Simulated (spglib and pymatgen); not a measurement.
```cif
data_Al12Fe12Y2
_chemical_formula_sum 'Y2 Al12 Fe12'
_space_group_name_H-M_alt 'Immm'
_space_group_IT_number 71
_space_group_name_Hall '-I 2 2'
_cell_length_a 4.96742
_cell_length_b 8.58997
_cell_length_c 8.61512
_cell_angle_alpha 90.000
_cell_angle_beta 90.000
_cell_angle_gamma 90.000
loop_
_atom_site_label
_atom_site_type_symbol
_atom_site_symmetry_multiplicity
_atom_site_Wyckoff_symbol
_atom_site_fract_x
_atom_site_fract_y
_atom_site_fract_z
_atom_site_occupancy
Y1 Y 2 a 0.00000 0.00000 0.00000 1
Al1 Al 4 i 0.00000 0.00000 0.34730 1
Al2 Al 4 g 0.00000 0.33823 0.00000 1
Al3 Al 4 j 0.50000 0.00000 0.19602 1
Fe1 Fe 8 k 0.25000 0.25000 0.25000 1
Fe2 Fe 4 h 0.50000 0.23926 0.00000 1
```

Task: Compute the powder pattern for Ag Kα radiation (λ = 0.560885 Å).

Result: Simulated powder pattern, Ag Kα, λ = 0.560885 Å (kinematic, ideal powder, no thermal factors, no anomalous dispersion; the 30 strongest lines at most, above 1 %, up to 2θ = 30°):

| 2θ (°) | I/Imax (%) | hkl |
|---|---|---|
| 5.28 | 11 | (011) |
| 7.48 | 5.5 | (110)+(101) |
| 7.49 | 27 | (020) |
| 10.57 | 8.5 | (112) |
| 10.58 | 37 | (121)+(022) |
| 11.85 | 6.2 | (031) |
| 12.95 | 6.6 | (103) |
| 12.98 | 12 | (130) |
| 14.96 | 31 | (004) |
| 14.98 | 100 | (202)+(123) |
| 14.99 | 46 | (220)+(132) |
| 15.01 | 38 | (040) |
| 15.90 | 3.9 | (033) |
| 16.75 | 20 | (024) |
| 16.76 | 49 | (222) |
| 16.78 | 7.6 | (141)+(042) |
| 17.60 | 4.3 | (231) |
| 21.24 | 4.8 | (224) |
| 21.25 | 19 | (044)+(321) |
| 21.26 | 23 | (242) |
| 23.77 | 5.6 | (026)+(116) |
| 23.79 | 11 | (323) |
| 23.80 | 5.4 | (332) |
| 23.83 | 8.8 | (161)+(062) |
| 26.08 | 16 | (206) |
| 26.08 | 4.0 | (136) |
| 26.10 | 9.3 | (400) |
| 26.13 | 13 | (163) |
| 26.13 | 7.5 | (260) |
| 27.22 | 5.2 | (262) |

Structure: Materials Project mp-1216148, relaxed with DFT. (spglib and pymatgen; tolerance 0.01 Å.)
